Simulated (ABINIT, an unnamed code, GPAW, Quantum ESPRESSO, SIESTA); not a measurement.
**One structure in several programs: Mg6SiSn (P1, 8 atoms in the cell)**

Self-consistent single point.

```yaml
crystal:
  lattice:
    - [5.15408, 0.00000, 0.00000]
    - [0.00000, 3.04183, 5.50555]
    - [0.00000, -3.04183, 5.50555]
  atoms:
    - { symbol: Mg, position: [0.99991, 0.82901, 0.35208] }
    - { symbol: Mg, position: [0.99323, 0.35212, 0.83565] }
    - { symbol: Mg, position: [0.99813, 0.33326, 0.33370] }
    - { symbol: Mg, position: [0.50129, 0.66755, 0.16393] }
    - { symbol: Mg, position: [0.50235, 0.16543, 0.66351] }
    - { symbol: Mg, position: [0.50159, 0.17156, 0.17050] }
    - { symbol: Si, position: [0.49761, 0.63849, 0.64291] }
    - { symbol: Sn, position: [0.00590, 0.84259, 0.83773] }
```

All programs got the same cell, k-point mesh and kind of occupations (in the unnamed code's words: kpoints.mp_grid.grid = 3 3 3; scf.occupations.method = gaussian; scf.occupations.width = 0.1 eV); potentials, basis and cutoffs are each program's usual ones.

```json
[
 {"code": "ABINIT", "model": "PBEsol, norm-conserving pseudopotentials (PseudoDojo nc-sr-04 PBEsol standard)", "pressure (GPa)": "-1.11", "largest force (eV/Å)": "0.210", "cutoff": "42 Ha"},
 {"code": "SIESTA", "model": "GGA PBEsol, numerical atomic orbitals DZP, PseudoDojo PBEsol standard norm-conserving potentials (rewritten from UPF to PSML)", "pressure (GPa)": "0.79", "largest force (eV/Å)": "0.415", "cutoff": "grid 400 Ry"},
 {"code": "unnamed code", "model": "PBEsol, PAW files made with PBE", "pressure (GPa)": "-1.15", "largest force (eV/Å)": "0.206", "cutoff": "default"},
 {"code": "Quantum ESPRESSO", "model": "PBEsol, GBRV 1.5 ultrasoft (PBESOL) pseudopotentials", "pressure (GPa)": "-1.17", "largest force (eV/Å)": "0.206", "cutoff": "40 Ry"},
 {"code": "GPAW", "model": "PBEsol, GPAW PAW datasets PBEsol (made by gpaw-setup)", "pressure (GPa)": "-1.13", "largest force (eV/Å)": "0.202", "cutoff": "850 eV"}
]
```

Size of the force on each atom (eV/Å): Sizes of forces hide their directions.

```tsv
code	Mg1	Mg2	Mg3	Mg4	Mg5	Mg6	Si7	Sn8
ABINIT	0.210	0.179	0.093	0.056	0.055	0.126	0.158	0.079
SIESTA	0.292	0.295	0.108	0.049	0.125	0.220	0.415	0.112
unnamed code	0.206	0.177	0.088	0.058	0.051	0.124	0.156	0.081
Quantum ESPRESSO	0.206	0.177	0.088	0.059	0.052	0.124	0.155	0.082
GPAW	0.202	0.173	0.087	0.066	0.056	0.120	0.174	0.073
```

The spread over the programs that give each value: pressure within 1.96 GPa; largest force within 0.213 eV/Å.

The starting cell comes from a database of computed structures (which also holds hypothetical and non-ambient phases and stackings), without a prior relaxation at this level. Its atoms were displaced at random from the sites of space group no. 38. On the unnamed code's run: Without a gap this mesh is coarse (it stands for a supercell whose shortest vector is 15 Å).

Task: Why do the programs differ, and what cannot be compared?

Result: Differences of this kind can come from the potentials, where these differ, and from what each basis and cutoff leave unconverged. The zero of total energies and Fermi levels follows the potentials and each program's conventions, so they are not compared here. SIESTA uses small atom-centred bases, whose incompleteness enters pressures, forces and empty levels differently from a plane-wave cutoff. The unnamed code's pressure is given at a fixed set of plane waves, as the other plane-wave codes print theirs. In the pressure, SIESTA (by 1.94) lies more than 1 GPa from the median of the plane-wave programs. In the force vectors, SIESTA (by 0.260) lies more than 0.08 eV/Å from the median of the plane-wave programs.

The shared mesh is coarse (it stands for a supercell whose shortest vector is 15 Å), so the values are not converged in it.

Left out of this page: CP2K (unsound by tests on forces, stress, charge or solver warnings); Elk and FLEUR (not drawn, or without a comparable value).

The unnamed code is a first-principles code.

Keys are those of the unnamed code.
